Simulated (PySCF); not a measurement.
C4H11O2Si, SMILES CO[Si](C)(OC)[CH2], multiplicity 2.

Geometry: B3LYP-D3(BJ)/def2-SVP. The isomer is the one that the SMILES or the coordinates give; other isomers of the formula were not compared. Other conformers were not sampled.

The numbers are results of PySCF with TDA-PBE/def2-SVPD, not measurements.

Vertical excitations. Gas-phase values at a fixed geometry.

**Question.** Estimate the UV-visible absorptions. (The exact figures need the calculation; the answer reports its results.)

**Answer.** 
```
state   energy (eV)  λ (nm)      f          main pairs
------  -----------  ------  -----  ------------------
root 1         2.74     452  0.001   β HOMO→LUMO 100 %
root 2         3.01     412  0.011  β HOMO−1→LUMO 99 %
root 3         3.50     354  0.003  β HOMO−2→LUMO 98 %
root 4         3.58     347  0.005  β HOMO−3→LUMO 98 %
root 5         4.47     278  0.007  β HOMO−4→LUMO 99 %
root 6         5.48     226  0.022   α HOMO→LUMO 100 %
```
Unrestricted roots are not spin-pure.
